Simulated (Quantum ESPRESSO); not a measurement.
**Cs2InSbBr6: field gradients at the nuclei**

```
Cs2InBr6Sb
1.0
    0.00000     5.91747     5.91747
    5.91747     0.00000     5.91747
    5.91747     5.91747     0.00000
Cs In Sb Br
2 1 1 6
Direct
  0.75000   0.75000   0.75000
  0.25000   0.25000   0.25000
  0.50000   0.50000   0.50000
  0.00000   0.00000   0.00000
  0.76054   0.23946   0.23946
  0.23946   0.76054   0.76054
  0.23946   0.76054   0.23946
  0.76054   0.23946   0.76054
  0.23946   0.23946   0.76054
  0.76054   0.76054   0.23946
```
The geometry is a computed Materials Project entry, not a measured one. It is Cs2InSbBr6 in Fm-3m; whether this form has been observed was not checked. Stability against distortions was not tested.

Convention: |Vzz| is the largest principal value, η_Q = (Vxx − Vyy)/Vzz, |C_Q| = |eQVzz/h|. Cores are frozen. Against all-electron runs on small test molecules, this scheme's |Vzz| missed by −5 % on Br. The structure is static (0 K, no zero-point motion).

Quadrupole moments taken as inputs (sizes, barn, from the tables of PySCF and pymatgen): ¹³³Cs 0.00343, ¹¹⁵In 0.77, ¹²¹Sb 0.543, ⁷⁹Br 0.313.

What do the calculations give at each independent site (field gradients by PBE PAW (JTH datasets; density from pw.x of a modified build of Quantum ESPRESSO, gradients reconstructed from it by a script), 20 Ha, k-mesh 4×4×4 through Γ)?


```tsv
site	site symmetry	Vzz (10²¹ V/m²)	η_Q	∣C_Q∣ (MHz)
Cs (atoms 1, 2)	-43m	0	–	0 (¹³³Cs)
In (atom 3)	m-3m	0	–	0 (¹¹⁵In)
Sb (atom 4)	m-3m	0	–	0 (¹²¹Sb)
Br (atoms 5, 6, 7, 8, 9, 10)	4mm	27.56	0.00	209 (⁷⁹Br)
```
